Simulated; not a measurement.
# 1T-HfSTe monolayer in a perpendicular field

What dipole does a perpendicular field induce in the 1T-HfSTe monolayer? A positive field points along +c.

Program: an electronic-structure code. Level of theory: plane-wave DFT, PBE-D3(BJ), built-in PAW. Results are calculated unless marked as measured.

### 1. Starting point

The cell holds 3 atoms: 1 Te, 1 Hf and 1 S. Cell: a = 3.805 Å, b = 3.805 Å, c = 37.979 Å, α = 90.0°, β = 90.0°, γ = 120.0°. Vacuum lies along c.

### 2. Relaxation

The starting cell is a guess, so the in-plane lattice and the atoms are relaxed first, with the slab cut off from its images along the normal.

File input.yaml:

```yaml
crystal:
  lattice:
    - [3.805, 0.0, 0.0]
    - [-1.9025, 3.2952266614, 0.0]
    - [0.0, 0.0, 37.9792423725]
  atoms:
    - { symbol: Te, position: [0.6666666667, 0.3333333333, 0.4541954742] }
    - { symbol: Hf, position: [0.0, 0.0, 0.5070176108] }
    - { symbol: S, position: [0.3333333333, 0.6666666667, 0.5458045258] }
  periodic: [true, true, false]
kpoints:
  mp_grid: { grid: [12, 12, 1] }
hamiltonian:
  xc: pbe
  dispersion: d3bj
scf:
  occupations: { method: fermi_dirac, width: 0.05 }
  convergence: { dr2_threshold: 1.0e-09 }
relax:
  f_tol: 0.004
  max_steps: 90
  cell: {}
output:
  write_potential: true
  write_density: true
  volumetric_format: npy
```

Launch:

```sh
dft run input.yaml --threads 2 --pin off --max-ram 3072MiB --backend cpu --events-out ev --progress --plain --runs-dir out
```

Numbers of over 12 decimals in the logs are rounded to 6 here.

The program printed:

```text
Warning: relax.cell: scf.convergence.dr2_threshold = 1e-9 eV is looser than the 1.65116429802e-10 eV advised for a relaxation that steers and ends on the stress (1e-10 eV for each atom of the cell: 3, times the square of relax.cell.stress_2d_tol = 0.05 N/m over 13.5 Å (the atoms' height at the walk's start and 5 Å past either face), 3.709e-2 GPa, over a crystal's default 0.05). What an SCF threshold leaves in a stress goes as its square root, and in the free energy as the threshold itself, and one threshold admits the most on a small cell: [figures from the program's tests cut] Set scf.convergence.dr2_threshold to 1.65116429802e-10 eV or tighter. [rest of the remark cut]
Engine: dft, aarch64-unknown-linux-gnu
Pseudopotentials: kind: paw
Pseudopotential: Te, paw, valence charge 16, recommended cutoff 420 eV (normal), Te.paw
Pseudopotential: Hf, paw, valence charge 26, recommended cutoff 420 eV (normal), Hf.paw
Pseudopotential: S, paw, valence charge 6, recommended cutoff 420 eV (normal), S.paw
Functional definition: PBE
  parameter kappa = 0.804
  parameter beta = 0.066725
  exchange = pbe_x(kappa = kappa, mu = beta*pi^2/3)
  correlation = pbe_c(beta = beta)
Crystal: 3 atoms, lattice volume = 476.197 Å³
Basis set: ecut = 420 eV, 9319 PW (Γ), exchange–correlation on 54×54×512 points (8 copies of the dense FFT grid, shifted against one another)
Bands: 29, of which v1, the nominal top of the filled ones, is band 24 counted from 1 (23 counted from 0)
Symmetry: 6 space group operations
Space group: P3m1 (ITA 156), of the structure as read, at distance tolerance 7.8e-5 Å
k-points: 19 of 144 (time reversal used)
Non-local potential: Te, projectors of the file, l = 0: 2, l = 1: 2, l = 2: 2, l = 3: 2
Non-local potential: Hf, projectors of the file, l = 0: 3, l = 1: 2, l = 2: 2, l = 3: 3
Non-local potential: S, projectors of the file, l = 0: 2, l = 1: 2, l = 2: 2
PAW form: soft (Blöchl's): semilocal exchange-correlation on the pseudo side does not see the compensation charge
PAW one-centre angular grid: Te, 590 points (default); XC on 64 Gauss nodes
PAW one-centre angular grid: Hf, 590 points (default); XC on 64 Gauss nodes
PAW one-centre angular grid: S, 110 points (default); XC on 64 Gauss nodes
Initial density: superposition of atomic densities (neutral atoms: chi_scale 0, normalization atom), corrected by the library's trained network
Initial wavefunctions: pseudopotential atomic-orbital guess
Functional: x = pbe(κ = 0.804, μ = 0.219515), c = pbe(β = 0.066725)
SCF iter   1: F=—  HF=-23607.543651 eV  |F-HF|=—  |Δ(HF+E_count)|=         —  Δρ=1.98e-3  dr2=3.11e-1  ethr=1.77e-3  ⟨swp⟩=13.9  Hψ=3756  notcnv=0
preconditioner: auto → LDOS  [metal: Δε(μ)=0.125 eV  Ē_g=11.368 eV  σ=0.050 eV  W_gap=0.50  n_scr=22 (ndim 8)  ℏωp=9.3 eV  f_vac=0.807  D(μ)=0.71/eV (n_scr^D=6)  β→1.0]
SCF iter   2: F=—  HF=-23607.611384 eV  |F-HF|=—  |Δ(HF+E_count)|=   6.77e-2  Δρ=3.90e-3  dr2=1.07e0  ethr=6.49e-4  ⟨swp⟩=5.3  Hψ=1341  notcnv=0  defer=1  recentre
SCF iter   3: F=—  HF=-23607.520684 eV  |F-HF|=—  |Δ(HF+E_count)|=   9.07e-2  Δρ=5.46e-4  dr2=1.98e-2  ethr=6.49e-4  ⟨swp⟩=4.5  Hψ=945  notcnv=0  defer=1
SCF iter   4: F=—  HF=-23607.518873 eV  |F-HF|=—  |Δ(HF+E_count)|=   1.81e-3  Δρ=1.89e-4  dr2=2.99e-4  ethr=4.12e-5  ⟨swp⟩=2.2  Hψ=957  notcnv=0  defer=1
SCF iter   5: F=—  HF=-23607.518903 eV  |F-HF|=—  |Δ(HF+E_count)|=   2.97e-5  Δρ=6.15e-5  dr2=4.00e-5  ethr=6.22e-7  ⟨swp⟩=3.3  Hψ=1147  notcnv=0  defer=1
SCF iter   6: F=—  HF=-23607.518889 eV  |F-HF|=—  |Δ(HF+E_count)|=   1.43e-5  Δρ=2.08e-5  dr2=2.13e-6  ethr=8.33e-8  ⟨swp⟩=2.8  Hψ=1013  notcnv=0  defer=1
SCF iter   7: F=—  HF=-23607.518971 eV  |F-HF|=—  |Δ(HF+E_count)|=   8.22e-5  Δρ=5.96e-6  dr2=2.15e-7  ethr=4.43e-9  ⟨swp⟩=3.2  Hψ=1195  notcnv=0  defer=1
SCF iter   8: F=—  HF=-23607.518971 eV  |F-HF|=—  |Δ(HF+E_count)|=   1.08e-7  Δρ=1.69e-6  dr2=1.24e-8  ethr=4.49e-10  ⟨swp⟩=2.9  Hψ=1104  notcnv=0  defer=1
SCF iter   9: F=—  HF=-23607.518971 eV  |F-HF|=—  |Δ(HF+E_count)|=   3.67e-8  Δρ=7.56e-7  dr2=4.95e-9  ethr=2.59e-11  ⟨swp⟩=3.1  Hψ=1265  notcnv=0  defer=1
SCF iter  10: F=-23607.518971 eV  HF=-23607.518971 eV  |F-HF|=4.09e-9  |Δ(HF+E_count)|=  9.42e-10  Δρ=2.37e-7  dr2=3.34e-10  ethr=2.08e-12  ⟨swp⟩=9.5  Hψ=4579  notcnv=0
SCF 1 converged in 10 iterations: F = -23607.518971 eV  dr2 = 3.34e-10
  greatest PAW one-centre occupation: 0.998 electrons in one spin orbital (limit 2), on the Hf atom at site 1 (counted from 0), in its partial waves of l = 0
relax step   1: F+E_penalty+E_count = -23607.51897114 eV  Δ(F+E_penalty+E_count) = +0.000e0 eV  max|allowed force component| = 1.571e0 eV/Å  Δτ_max = 0.0000 Å  P = -3.672 N/m  Ω = 476.197 Å³  fix = [c, alpha, beta]  reactions: c +0.000 N/m  (10 SCF iters, accepted)
Crystal: 3 atoms, lattice volume = 471.673 Å³
Basis set: ecut = 420 eV, 9247 PW (Γ), exchange–correlation on 54×54×512 points (8 copies of the dense FFT grid, shifted against one another)
Initial density: handed on by an earlier stage of this run
Initial wavefunctions: those handed on with the density
iter 1 solved again at ethr=5.61e-4 eV; its pass at ethr=3.10e-3 eV (dr2=2.69e-1 eV) is discarded
SCF iter   1: F=—  HF=-23607.785702 eV  |F-HF|=—  |Δ(HF+E_count)|=         —  Δρ=4.26e-3  dr2=3.06e-1  ethr=5.61e-4  ⟨swp⟩=2.0  Hψ=4039  notcnv=0
eigensolver tolerance schedule calibrated: the retry pair's looser diagonalisation under-reported the residual by θ = 0.12 (0.16/decade); ethr = c·dr2/N_el runs at the constant in force after the calibration composes with the one it found (an armed cap, an earlier calibration), c = 3.7e-2
preconditioner: auto → LDOS  [insulator: Δε(μ)=0.342 eV  Ē_g=11.626 eV  σ=0.050 eV  W_gap=0.80  n_scr=22 (ndim 8)  ℏωp=9.4 eV  f_vac=0.816  D(μ)=0.49/eV (n_scr^D=4)  ε∞_Penn≈1.6  β→1.0]
SCF iter   2: F=—  HF=-23607.833246 eV  |F-HF|=—  |Δ(HF+E_count)|=   4.75e-2  Δρ=4.96e-3  dr2=6.54e-1  ethr=2.38e-4  ⟨swp⟩=6.3  Hψ=1672  notcnv=0
SCF iter   3: F=—  HF=-23607.728655 eV  |F-HF|=—  |Δ(HF+E_count)|=   1.05e-1  Δρ=1.26e-3  dr2=4.56e-2  ethr=2.38e-4  ⟨swp⟩=5.3  Hψ=1433  notcnv=0  defer=1
SCF iter   4: F=—  HF=-23607.723066 eV  |F-HF|=—  |Δ(HF+E_count)|=   5.59e-3  Δρ=4.26e-4  dr2=7.89e-4  ethr=3.54e-5  ⟨swp⟩=3.5  Hψ=1193  notcnv=0  defer=1
SCF iter   5: F=—  HF=-23607.723442 eV  |F-HF|=—  |Δ(HF+E_count)|=   3.76e-4  Δρ=1.15e-4  dr2=8.55e-5  ethr=6.13e-7  ⟨swp⟩=3.1  Hψ=1287  notcnv=0  defer=1
SCF iter   6: F=—  HF=-23607.723435 eV  |F-HF|=—  |Δ(HF+E_count)|=   7.65e-6  Δρ=4.06e-5  dr2=5.85e-6  ethr=6.64e-8  ⟨swp⟩=3.1  Hψ=1214  notcnv=0  defer=1
[...]
iter 1 solved again at ethr=3.06e-5 eV; its pass at ethr=3.10e-3 eV (dr2=1.47e-2 eV) is discarded
SCF iter   1: F=—  HF=-23607.742549 eV  |F-HF|=—  |Δ(HF+E_count)|=         —  Δρ=9.74e-4  dr2=1.47e-2  ethr=3.06e-5  ⟨swp⟩=3.1  Hψ=3480  notcnv=0
preconditioner: auto → LDOS  [insulator: Δε(μ)=0.188 eV  Ē_g=11.565 eV  σ=0.050 eV  W_gap=0.65  n_scr=22 (ndim 8)  ℏωp=9.4 eV  f_vac=0.812  D(μ)=0.58/eV (n_scr^D=4)  ε∞_Penn≈1.7  β→1.0]
SCF iter   2: F=—  HF=-23607.742082 eV  |F-HF|=—  |Δ(HF+E_count)|=   4.67e-4  Δρ=8.33e-4  dr2=1.34e-2  ethr=3.06e-5  ⟨swp⟩=3.3  Hψ=1088  notcnv=0
SCF iter   3: F=—  HF=-23607.739916 eV  |F-HF|=—  |Δ(HF+E_count)|=   2.17e-3  Δρ=2.25e-4  dr2=2.00e-3  ethr=2.80e-5  ⟨swp⟩=2.4  Hψ=851  notcnv=0
SCF iter   4: F=—  HF=-23607.739704 eV  |F-HF|=—  |Δ(HF+E_count)|=   2.11e-4  Δρ=8.27e-5  dr2=1.09e-4  ethr=4.16e-6  ⟨swp⟩=2.8  Hψ=781  notcnv=0
SCF iter   5: F=—  HF=-23607.739729 eV  |F-HF|=—  |Δ(HF+E_count)|=   2.48e-5  Δρ=3.55e-5  dr2=1.28e-5  ethr=2.27e-7  ⟨swp⟩=3.3  Hψ=1177  notcnv=0
SCF iter   6: F=—  HF=-23607.739707 eV  |F-HF|=—  |Δ(HF+E_count)|=   2.20e-5  Δρ=1.22e-5  dr2=4.59e-7  ethr=2.66e-8  ⟨swp⟩=2.8  Hψ=1094  notcnv=0
SCF iter   7: F=—  HF=-23607.739787 eV  |F-HF|=—  |Δ(HF+E_count)|=   7.99e-5  Δρ=3.81e-6  dr2=5.47e-8  ethr=9.56e-10  ⟨swp⟩=3.2  Hψ=1328  notcnv=0
SCF iter   8: F=—  HF=-23607.739787 eV  |F-HF|=—  |Δ(HF+E_count)|=   1.72e-7  Δρ=1.35e-6  dr2=6.22e-9  ethr=1.14e-10  ⟨swp⟩=2.8  Hψ=1201  notcnv=0
SCF iter   9: F=—  HF=-23607.739787 eV  |F-HF|=—  |Δ(HF+E_count)|=   2.99e-8  Δρ=5.10e-7  dr2=1.32e-9  ethr=2.08e-12  ⟨swp⟩=12.1  Hψ=4520  notcnv=0
SCF iter  10: F=-23607.739787 eV  HF=-23607.739787 eV  |F-HF|=2.62e-9  |Δ(HF+E_count)|=   8.93e-9  Δρ=1.50e-7  dr2=1.05e-10  ethr=2.08e-12  ⟨swp⟩=10.5  Hψ=3924  notcnv=0
SCF 3 converged in 10 iterations: F = -23607.739787 eV  dr2 = 1.05e-10
relax step   3: F+E_penalty+E_count = -23607.73978730 eV  Δ(F+E_penalty+E_count) = -1.625e-2 eV  max|allowed force component| = 5.258e-2 eV/Å  Δτ_max = 0.0489 Å  P = -0.345 N/m  Ω = 469.062 Å³  energy of the carried Pulay correction = +1.835e-4 eV  fix = [c, alpha, beta]  reactions: c -0.000 N/m  (10 SCF iters, accepted)
[...]
relax step   4: F+E_penalty+E_count = -23607.74067918 eV  Δ(F+E_penalty+E_count) = -8.919e-4 eV  max|allowed force component| = 1.911e-2 eV/Å  Δτ_max = 0.0028 Å  P = -0.128 N/m  Ω = 466.844 Å³  energy of the carried Pulay correction = +2.411e-4 eV  fix = [c, alpha, beta]  reactions: c -0.000 N/m  (7 SCF iters, accepted)
[...]
relax step   5: F+E_penalty+E_count = -23607.74085809 eV  Δ(F+E_penalty+E_count) = -1.789e-4 eV  max|allowed force component| = 4.922e-4 eV/Å  Δτ_max = 0.0022 Å  P = +0.000 N/m  Ω = 465.457 Å³  energy of the carried Pulay correction = +2.773e-4 eV  fix = [c, alpha, beta]  reactions: c +0.000 N/m  (7 SCF iters, accepted)
Initial wavefunctions: pseudopotential atomic-orbital guess (no wavefunctions were taken with the density)
iter 1 solved again at ethr=9.72e-7 eV; its pass at ethr=3.10e-3 eV (dr2=4.67e-4 eV) is discarded
SCF iter   1: F=—  HF=-23607.740502 eV  |F-HF|=—  |Δ(HF+E_count)|=         —  Δρ=9.24e-6  dr2=7.77e-8  ethr=9.72e-7  ⟨swp⟩=4.8  Hψ=5895  notcnv=0
eigensolver tolerance schedule: the retry pair's looser diagonalisation over-reported the residual by 6002.26 of it (diagonalisation noise at an unbounded share of the residual, at the tolerance the schedule requests for it); recorded, not acted on — ethr = c·dr2/N_el stays at c = 1.0e-1
preconditioner: auto → LDOS  [insulator: Δε(μ)=0.156 eV  Ē_g=11.580 eV  σ=0.050 eV  W_gap=0.59  n_scr=22 (ndim 8)  ℏωp=9.4 eV  f_vac=0.812  D(μ)=0.66/eV (n_scr^D=6)  ε∞_Penn≈1.7  β→1.0]
SCF iter   2: F=—  HF=-23607.740561 eV  |F-HF|=—  |Δ(HF+E_count)|=   5.95e-5  Δρ=6.67e-6  dr2=1.96e-7  ethr=1.62e-10  ⟨swp⟩=5.4  Hψ=2094  notcnv=0
SCF iter   3: F=—  HF=-23607.740561 eV  |F-HF|=—  |Δ(HF+E_count)|=   4.00e-7  Δρ=2.98e-6  dr2=4.37e-8  ethr=1.62e-10  ⟨swp⟩=3.3  Hψ=1325  notcnv=0
SCF iter   4: F=—  HF=-23607.740561 eV  |F-HF|=—  |Δ(HF+E_count)|=   7.33e-9  Δρ=5.04e-7  dr2=3.04e-9  ethr=9.11e-11  ⟨swp⟩=2.7  Hψ=1208  notcnv=0
SCF iter   5: F=—  HF=-23607.740561 eV  |F-HF|=—  |Δ(HF+E_count)|=  7.28e-11  Δρ=2.17e-7  dr2=1.56e-9  ethr=6.34e-12  ⟨swp⟩=3.6  Hψ=1062  notcnv=0
SCF iter   6: F=-23607.740561 eV  HF=-23607.740561 eV  |F-HF|=6.48e-10  |Δ(HF+E_count)|=  6.77e-10  Δρ=9.90e-8  dr2=6.41e-11  ethr=2.08e-12  ⟨swp⟩=15.0  Hψ=4383  notcnv=0
SCF 6 converged in 6 iterations: F = -23607.740561 eV  dr2 = 6.41e-11
relax step   6: F+E_penalty+E_count = -23607.74056088 eV  Δ(F+E_penalty+E_count) = +2.972e-4 eV  max|allowed force component| = 6.045e-4 eV/Å  Δτ_max = 0.0000 Å  P = +0.001 N/m  Ω = 465.457 Å³  fix = [c, alpha, beta]  reactions: c +0.000 N/m  stress off target by 1.03e-3 N/m on what of the cell is left free  SCF on the basis re-selected at this cell (its energy is not comparable with the rows above)  (6 SCF iters)
basis re-selected at this cell: Δ(F+E_penalty+E_count) = +2.972e-4 eV, ΔP = +0.001 N/m vs the last step (what re-selecting the basis moved, of the pressure what is left beyond the Pulay correction that the steps carried, after the strain that the cell walked since its last selection, with what the two solves' SCF thresholds leave and, on support functions, any second-order correction that the steps lacked; it is no m [...]
SCF converged after 6 iterations
Free energy (F): -23607.740561 eV
Harris-Foulkes:  -23607.740561 eV  (|F-HF|=6.48e-10)
Internal energy: -23607.735104 eV  (E = F + TS)
E sigma→0 (E₀):  -23607.737832 eV
Entropy (-TS):   -0.005457 eV (-1.819 meV/atom)
Fermi energy:    -4.684833 eV
--- Per-component energies (eV) ---
  E_band       = -1174.657660
  E_kinetic    = 708.644891
  E_local      = -145300.986265  (includes V_loc(G=0)·N_el)
  E_nonlocal   = -1525.791158
  E_hartree    = 72180.279084
  E_xc         = -521.052894
  E_vxc        = -457.231547  (∫ρ·V_xc dr)
  E_paw        = -12189.474929  (= ΣΔE_a)
  E_vpaw       = 1040.148210  (= ΣTr[D̂ρ^β])
  E_aug_tail   = -0.000171  (compensation charges beyond the density's cutoff)
  E_ewald      = 63041.447480
  E_disp       = -0.801142  (pairwise vdW)
  E_smearing   = -0.005457  (= −TS)
  E_closure    = -0.000000  (closes the sum)
  Σ components = -23607.740561   (vs F -23607.740561, Δ=0.00e0)
--- Forces (eV/Å), atoms counted from 1 ---
  atom   1  Te    -0.00000000     0.00000000    -0.00060430
  atom   2  Hf     0.00000000    -0.00000000     0.00026613
  atom   3  S     -0.00000000    -0.00000000     0.00033870
  max |Σ_I F_I| component: 5.27e-7 eV/Å
--- 2D stress c σ (N/m, compression-positive) ---
        0.001031       0.000000      -0.000000
        0.000000       0.001031      -0.000000
       -0.000000      -0.000000       0.000000
  P = ½ c Tr σ = 0.0010 N/m
--- Band table (eV; the first three rows and the last of 19) ---
  k-point 0: bands = [... 20 lower, -8.3839, -6.8428, -4.4385, -4.4385, -3.8678, -3.8678, -3.2359, -1.3315, ... 1 higher]
  k-point 1: bands = [... 20 lower, -8.3612, -6.6958, -5.2014, -4.8037, -3.7879, -3.4766, -2.9920, -1.1613, ... 1 higher]
  k-point 2: bands = [... 20 lower, -8.3094, -6.6553, -6.1975, -5.2577, -3.9776, -2.9718, -2.7467, -1.2945, ... 1 higher]
  k-point 18: bands = [... 20 lower, -8.8263, -7.7032, -7.6346, -7.1911, -3.1231, -2.9060, -2.6114, -0.7059, ... 1 higher]
  the weakly bound empty levels are not read free of the cell's end (no_gap_told)
--- Relaxed structure (5 steps of the walk, 5 accepted, 1 SCFs on fresh bases) ---
  F+E_penalty+E_count = -23607.74056088 eV   max|allowed force component| = 6.045e-4 eV/Å   (the final SCF, on the basis selected at the relaxed cell)
  cell:  # Å, volume = 465.4575 Å³
    - [3.761851, -3.193696114743551e-18, 0]
    - [-1.880925, 3.257858, 0]
    - [0, 0, 37.9792423725]
  atoms:
    - { symbol: Te, position: [0.666667, 0.333333, 0.457284] }
    - { symbol: Hf, position: [0, 0, 0.507642] }
    - { symbol: S, position: [0.333333, 0.666667, 0.542091] }
```

Elapsed: 91 s, on 2 threads of Arm Neoverse V2, shared host; peak memory 0.74 GiB.

Step by step:

```
step  energy less that of the first step (eV)  largest force component (eV/Å)  volume (Å³)
   1                                   0.0000                          1.5710       476.20
   2                                  -0.2046                          0.4547       471.67
   3                                  -0.2208                          0.0526       469.06
   4                                  -0.2217                          0.0191       466.84
   5                                  -0.2219                          0.0005       465.46
  6*                                  -0.2216                          0.0006       465.46
```

Relaxation steps marked * repeat the geometry before them on a plane-wave basis chosen anew for their cell, so energy and pressure can jump there.

Forces are held to the 6 operations that the run works with; a distortion that breaks them can't arise in this run.

```
cell as run  before  after  change
      a (Å)   3.805  3.762  -1.1 %
      b (Å)   3.805  3.762  -1.1 %
```

The atoms that moved most (Å, along periodic axes as changes of fractional coordinates times the final cell, across vacuum about the mean position):

```
atom     dx     dy      dz  length
  S3  0.000  0.000  -0.141   0.141
 Te1  0.000  0.000   0.117   0.117
 Hf2  0.000  0.000   0.024   0.024
```

Final coordinates:

```xyz
3
Lattice="3.7619 0.0000 0.0000 -1.8809 3.2579 0.0000 0.0000 0.0000 37.9792" Properties=species:S:1:pos:R:3
Te    1.8809    1.0860   17.3673
Hf    0.0000    0.0000   19.2799
S     0.0000    2.1719   20.5882
```

Numbers from this step:

- energy at zero smearing: -23607.7378 eV

The lattice constant a goes from 3.805 to 3.762 Å.

(Continued in part 2 of 2.)

[Logs are printed without paths, hosts, clocks, repeated set-up lines and the standing remarks that a program may print on its own settings, such as how far it seeks lower states.]

[Hosts, paths, dates, database ids (printed as entryN), source tags and the programs' standing remarks are cut or masked in the printed files.]

[Maps of the electrostatic potential energy from the program leave out the sawtooth potential of an applied field or a dipole correction, so their vacuum need not be flat; planar profiles and work functions include it.]
